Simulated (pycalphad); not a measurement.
All values are pycalphad results on the COST 507 light-alloy database (1999) (1 atm), not direct measurements. These are 1990s assessments: newer ones move some temperatures and phases. Phase fractions are per mole of atoms.

Question: Give the equilibrium state of Fe-91.2Al (at.%) at 502 °C.

Answer: 
```
T = 775.00 K, P = 101325 Pa, N = 1 mol of atoms
G = -37953 J/mol, H = 2416 J/mol, S = 52.09 J/(mol K)  (SER reference)
chemical potentials (J/mol): Fe -132699, Al -28811
phase             fraction      x(Fe)      x(Al)
FCC_A1              0.6277   3.38e-05     1.0000
AL13FE4             0.3723     0.2363     0.7637
```

Question: Give the equilibrium state of Fe-91.2Al (at.%) at 952 °C.

Answer: LIQUID, fraction 0.895, with 93.0 Al at.%; AL13FE4, fraction 0.105, with 75.9 Al at.%.

Database names, with the compositions (at.%) that they take in these runs: AL13FE4: Al 76 Fe 24. FCC_A1 is fcc.
